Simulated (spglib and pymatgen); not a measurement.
Input:

```cif
data_Ga4Mg2Sc4
_chemical_formula_sum 'Mg2 Sc4 Ga4'
_space_group_name_H-M_alt 'P 1'
_space_group_IT_number 1
_cell_length_a 7.23659
_cell_length_b 7.23659
_cell_length_c 3.79669
_cell_angle_alpha 90.000
_cell_angle_beta 90.000
_cell_angle_gamma 90.000
loop_
_space_group_symop_operation_xyz
  'x, y, z'
loop_
_atom_site_label
_atom_site_type_symbol
_atom_site_fract_x
_atom_site_fract_y
_atom_site_fract_z
_atom_site_occupancy
Mg1 Mg 0.50000 0.50000 0.00000 1
Mg2 Mg 0.00000 0.00000 0.00000 1
Sc1 Sc 0.32424 0.17576 0.50000 1
Sc2 Sc 0.67576 0.82424 0.50000 1
Sc3 Sc 0.82424 0.32424 0.50000 1
Sc4 Sc 0.17576 0.67576 0.50000 1
Ga1 Ga 0.87753 0.62247 0.00000 1
Ga2 Ga 0.12247 0.37753 0.00000 1
Ga3 Ga 0.37753 0.87753 0.00000 1
Ga4 Ga 0.62247 0.12247 0.00000 1
```

Question: Find the space group, the conventional cell and the occupied Wyckoff positions.

Answer: Tetragonal, point group 4/mmm, Pearson symbol tP10; the primitive cell holds 10 atoms. Sites, in one of the equivalent choices of origin:

Space group P4/mbm (No. 127); a = 7.237 Å, b = 7.237 Å, c = 3.797 Å, α = 90.00°, β = 90.00°, γ = 90.00°

| atom | site | symmetry | x | y | z |
|---|---|---|---|---|---|
| Mg | 2a | 4/m.. | 0.0000 | 0.0000 | 0.0000 |
| Sc | 4h | m.2m | 0.3242 | 0.1758 | 0.5000 |
| Ga | 4g | m.2m | 0.1225 | 0.3775 | 0.0000 |

Coordinates from mp-13570 of the Materials Project (computed, not measured). By spglib and pymatgen, symprec 0.01 Å.
